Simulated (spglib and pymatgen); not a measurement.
```cif
data_Ca2Mg12Y2
_chemical_formula_sum 'Ca2 Y2 Mg12'
_space_group_name_H-M_alt 'Amm2'
_space_group_IT_number 38
_space_group_name_Hall 'A 2 -2'
_cell_length_a 5.22650
_cell_length_b 6.95101
_cell_length_c 11.42546
_cell_angle_alpha 90.000
_cell_angle_beta 90.000
_cell_angle_gamma 90.000
loop_
_space_group_symop_operation_xyz
  'x, y, z'
  '-x, -y, z'
  '-x, y, z'
  'x, -y, z'
  'x, y+1/2, z+1/2'
  '-x, -y+1/2, z+1/2'
  '-x, y+1/2, z+1/2'
  'x, -y+1/2, z+1/2'
loop_
_atom_site_label
_atom_site_type_symbol
_atom_site_symmetry_multiplicity
_atom_site_Wyckoff_symbol
_atom_site_fract_x
_atom_site_fract_y
_atom_site_fract_z
_atom_site_occupancy
Ca1 Ca 2 a 0.00000 0.00000 0.90417 1
Y1 Y 2 b 0.50000 0.50000 0.09405 1
Mg1 Mg 4 d 0.00000 0.23555 0.16122 1
Mg2 Mg 2 a 0.00000 0.00000 0.41517 1
Mg3 Mg 4 e 0.50000 0.23065 0.33694 1
Mg4 Mg 2 b 0.50000 0.50000 0.59028 1
```

**Question.** Compute the powder pattern for Cu Kα radiation (λ = 1.54184 Å).

**Answer.** Simulated powder pattern, Cu Kα, λ = 1.54184 Å (kinematic, ideal powder, no thermal factors, no anomalous dispersion; the 30 strongest lines at most, above 1 %, up to 2θ = 90°):

```json
[
 {"2θ (°)": "14.92", "I/Imax (%)": "18", "hkl": "(011)"},
 {"2θ (°)": "15.51", "I/Imax (%)": "7.0", "hkl": "(002)"},
 {"2θ (°)": "16.96", "I/Imax (%)": "4.7", "hkl": "(100)"},
 {"2θ (°)": "22.66", "I/Imax (%)": "25", "hkl": "(111)"},
 {"2θ (°)": "23.06", "I/Imax (%)": "13", "hkl": "(102)"},
 {"2θ (°)": "25.63", "I/Imax (%)": "5.8", "hkl": "(020)"},
 {"2θ (°)": "26.69", "I/Imax (%)": "9.0", "hkl": "(013)"},
 {"2θ (°)": "30.10", "I/Imax (%)": "17", "hkl": "(022)"},
 {"2θ (°)": "31.32", "I/Imax (%)": "18", "hkl": "(004)"},
 {"2θ (°)": "31.80", "I/Imax (%)": "6.5", "hkl": "(113)"},
 {"2θ (°)": "34.32", "I/Imax (%)": "32", "hkl": "(200)"},
 {"2θ (°)": "34.75", "I/Imax (%)": "100", "hkl": "(122)"},
 {"2θ (°)": "35.83", "I/Imax (%)": "33", "hkl": "(104)"},
 {"2θ (°)": "37.60", "I/Imax (%)": "3.8", "hkl": "(211)"},
 {"2θ (°)": "44.00", "I/Imax (%)": "4.5", "hkl": "(213)"},
 {"2θ (°)": "45.23", "I/Imax (%)": "4.5", "hkl": "(115)"},
 {"2θ (°)": "46.28", "I/Imax (%)": "10", "hkl": "(222)"},
 {"2θ (°)": "47.14", "I/Imax (%)": "11", "hkl": "(204)"},
 {"2θ (°)": "52.67", "I/Imax (%)": "8.4", "hkl": "(040)"},
 {"2θ (°)": "54.98", "I/Imax (%)": "14", "hkl": "(026)"},
 {"2θ (°)": "61.73", "I/Imax (%)": "18", "hkl": "(322)"},
 {"2θ (°)": "62.44", "I/Imax (%)": "6.0", "hkl": "(304)"},
 {"2θ (°)": "62.57", "I/Imax (%)": "4.3", "hkl": "(044)"},
 {"2θ (°)": "64.38", "I/Imax (%)": "8.8", "hkl": "(240)"},
 {"2θ (°)": "65.34", "I/Imax (%)": "10.0", "hkl": "(144)+(008)"},
 {"2θ (°)": "66.44", "I/Imax (%)": "15", "hkl": "(226)"},
 {"2θ (°)": "68.05", "I/Imax (%)": "7.4", "hkl": "(108)"},
 {"2θ (°)": "73.34", "I/Imax (%)": "5.2", "hkl": "(244)"},
 {"2θ (°)": "86.04", "I/Imax (%)": "4.4", "hkl": "(344)"},
 {"2θ (°)": "88.03", "I/Imax (%)": "5.5", "hkl": "(162)"}
]
```

The structure is the DFT-relaxed one (GGA, GGA+U or r2SCAN) of Materials Project entry mp-1023319. Worked out with spglib and pymatgen to 0.01 Å.
